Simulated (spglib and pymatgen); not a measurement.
Space group Pnma (No. 62); a = 13.7319 Å, b = 8.2243 Å, c = 6.3288 Å, α = 90.00°, β = 90.00°, γ = 90.00°

```json
[
 {"atom": "Ca", "site": "4a", "symmetry": "-1", "x": "0.0000", "y": "0.0000", "z": "0.0000"},
 {"atom": "Ca", "site": "4c", "symmetry": ".m.", "x": "0.2266", "y": "0.2500", "z": "0.5167"},
 {"atom": "Ge", "site": "4c", "symmetry": ".m.", "x": "0.4069", "y": "0.2500", "z": "0.0919"},
 {"atom": "S", "site": "4c", "symmetry": ".m.", "x": "0.0569", "y": "0.2500", "z": "0.2719"},
 {"atom": "S", "site": "4c", "symmetry": ".m.", "x": "0.0931", "y": "0.7500", "z": "0.2446"},
 {"atom": "S", "site": "8d", "symmetry": "1", "x": "0.3317", "y": "0.0382", "z": "0.2392"}
]
```

Q: Expand the sites to the full conventional cell.

A: 28 atoms, in fractional coordinates:

| atom | x | y | z |
|---|---|---|---|
| Ca | 0.0000 | 0.0000 | 0.0000 |
| Ca | 0.0000 | 0.5000 | 0.0000 |
| Ca | 0.5000 | 0.0000 | 0.5000 |
| Ca | 0.5000 | 0.5000 | 0.5000 |
| Ca | 0.2266 | 0.2500 | 0.5167 |
| Ca | 0.2734 | 0.7500 | 0.0167 |
| Ca | 0.7266 | 0.2500 | 0.9833 |
| Ca | 0.7734 | 0.7500 | 0.4833 |
| Ge | 0.0931 | 0.7500 | 0.5919 |
| Ge | 0.4069 | 0.2500 | 0.0919 |
| Ge | 0.5931 | 0.7500 | 0.9081 |
| Ge | 0.9069 | 0.2500 | 0.4081 |
| S | 0.0569 | 0.2500 | 0.2719 |
| S | 0.4431 | 0.7500 | 0.7719 |
| S | 0.5569 | 0.2500 | 0.2281 |
| S | 0.9431 | 0.7500 | 0.7281 |
| S | 0.0931 | 0.7500 | 0.2446 |
| S | 0.4069 | 0.2500 | 0.7446 |
| S | 0.5931 | 0.7500 | 0.2554 |
| S | 0.9069 | 0.2500 | 0.7554 |
| S | 0.1683 | 0.5382 | 0.7392 |
| S | 0.1683 | 0.9618 | 0.7392 |
| S | 0.3317 | 0.0382 | 0.2392 |
| S | 0.3317 | 0.4618 | 0.2392 |
| S | 0.6683 | 0.5382 | 0.7608 |
| S | 0.6683 | 0.9618 | 0.7608 |
| S | 0.8317 | 0.0382 | 0.2608 |
| S | 0.8317 | 0.4618 | 0.2608 |

Structure: Materials Project mp-540773, relaxed with DFT. Worked out with spglib and pymatgen to 0.01 Å.
